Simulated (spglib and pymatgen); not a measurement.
Space group Pbcm (No. 57); a = 13.150 Å, b = 6.224 Å, c = 6.027 Å, α = β = γ = 90.00°

| atom | site | symmetry | x | y | z |
|---|---|---|---|---|---|
| Yb | 4d | ..m | 0.3084 | 0.0018 | 0.2500 |
| Cr | 4c | 2.. | 0.0960 | 0.7500 | 0.0000 |
| Sb | 4c | 2.. | 0.5020 | 0.2500 | 0.0000 |
| Sb | 4d | ..m | 0.0638 | 0.1072 | 0.2500 |
| Sb | 4d | ..m | 0.2159 | 0.4960 | 0.2500 |

### Question
How many optical modes are there at Γ, of which symmetry, and which show in IR and Raman spectra?

### Answer
Point group mmm, 20 atoms in the primitive cell, 60 modes. Γ = 8Ag + 10B1g + 7B2g + 5B3g + 5Au + 7B1u + 10B2u + 8B3u. Acoustic: B1u + B2u + B3u. IR active: 6B1u + 9B2u + 7B3u. Raman active: 8Ag + 10B1g + 7B2g + 5B3g. Silent: 5Au. (Labels as in phonopy's character tables, standard setting.)

### Question
Can this crystal be polar, piezoelectric or chiral, and how many independent tensor components has it?

### Answer
```
Item                                                                                    Value
------------------------  -------------------------------------------------------------------
Point group                                                                               mmm
Centre of inversion                                                                       yes
Chiral (Sohncke) group                                                                     no
Spontaneous polarisation                                                            forbidden
Dielectric tensor                                       3 independent; non-zero ε11, ε22, ε33
Piezoelectric tensor                                                                 all zero
Elastic tensor            9 independent; non-zero C11, C12, C13, C22, C23, C33, C44, C55, C66
```

(Cartesian frame: a along x, b in the xy plane; Voigt indices.)

Structure: Materials Project mp-19829, relaxed with DFT. (spglib and pymatgen; tolerance 0.01 Å.)
